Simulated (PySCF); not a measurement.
Gas-phase reaction: 2 SiCl₃F + 6 F = 2 SiF₄ + 3 Cl₂

Energies from PySCF, thermal terms from the rigid-rotor harmonic-oscillator model, ideal gas at 1 bar. † marks an energy on the PBE0/def2-TZVP geometry and frequencies; other levels use their own. CCSD(T) freezes the core. 6-31G* has spherical d functions here. Open shells (unrestricted): F (multiplicity 2, electronic degeneracy 6); the rest are closed-shell singlets. Spin-orbit splitting is ignored; it lowers the true energy and changes the entropy of F. CCSD(T) isn't extrapolated to the basis-set limit; its ΔH°(298 K) is -1583.0 kJ in def2-SVP and -1821.6 kJ in def2-TZVPP. The harmonic model lacks anharmonicity and excited electronic states, which grow with temperature; levels with a mode under 35 cm⁻¹ are left out.

```csv
level,"ΔE electronic, kJ","ΔH°(298 K), kJ","ΔS°(298 K), J/K","ΔG°(1600 K), kJ"
BLYP/def2-TZVP†,-1971,-1955,-390,-1286
CCSD(T)/def2-TZVPP†,-1837,-1822,-390,-1152
HF/6-31G*,-1046,-1028,-388,-361
HF/def2-TZVP†,-1139,-1124,-390,-455
PBE/def2-SVP,-1871,-1858,-385,-1200
PBE/def2-TZVP†,-1971,-1955,-390,-1286
PBE0/def2-TZVP,-1819,-1803,-390,-1134
LDA/def2-TZVP†,-2356,-2340,-390,-1671
ωB97M-V/def2-TZVP†,-1865,-1849,-390,-1180
```
ΔH° is lowest at LDA/def2-TZVP† and highest at HF/6-31G*. No reference value is set beside these.
